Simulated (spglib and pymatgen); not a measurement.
## Ta3(InS3)2: one structure

Space group R32, hexagonal axes (No. 155); a = b = 5.807 Å, c = 24.074 Å, α = β = 90.00°, γ = 120.00°

```
atom  site  symmetry       x       y       z
----  ----  --------  ------  ------  ------
Ta      6c        3.  0.0000  0.0000  0.3332
Ta      3a        32  0.0000  0.0000  0.0000
In      6c        3.  0.0000  0.0000  0.1665
S      18f         1  0.6679  0.6679  0.3976
```

**Question.** Compute the powder pattern for Cu Kα1 radiation (λ = 1.54056 Å).

**Answer.** Simulated powder pattern, Cu Kα1, λ = 1.54056 Å (kinematic, ideal powder, no thermal factors, no anomalous dispersion; the 30 strongest lines at most, above 1 %, up to 2θ = 90°):

```
2θ (°)  I/Imax (%)                      hkl
------  ----------  -----------------------
11.02           61                   (0003)
18.01          6.1               (1 0 -1 1)
19.11          5.3               (0 1 -1 2)
22.14           34                   (0006)
23.03          3.5               (1 0 -1 4)
25.59          2.6               (0 1 -1 5)
30.77           59               (1 1 -2 0)
31.49          1.6               (1 0 -1 7)
32.78           16               (1 1 -2 3)
34.71          1.2               (0 1 -1 8)
35.88          1.1               (0 2 -2 1)
38.23          100               (1 1 -2 6)
45.16          9.1               (0 0 0 12)
46.10           14               (1 1 -2 9)
54.71           22               (3 0 -3 0)
55.64           27              (1 1 -2 12)
56.00          6.7    (3 0 -3 3)+(0 3 -3 3)
57.36          1.7               (0 0 0 15)
59.74           15    (3 0 -3 6)+(0 3 -3 6)
64.09          7.5               (2 2 -4 0)
65.26          2.6               (2 2 -4 3)
66.51          2.2              (1 1 -2 15)
68.70           18               (2 2 -4 6)
70.33          2.9               (0 0 0 18)
73.57           13  (0 3 -3 12)+(3 0 -3 12)
74.27          3.7               (2 2 -4 9)
78.71          9.1              (1 1 -2 18)
81.83          9.0              (2 2 -4 12)
83.28          3.8  (0 3 -3 15)+(3 0 -3 15)
89.17          6.4               (4 1 -5 0)
```

The structure is the DFT-relaxed one (GGA, GGA+U or r2SCAN) of Materials Project entry mp-1218117. Worked out with spglib and pymatgen to 0.01 Å.
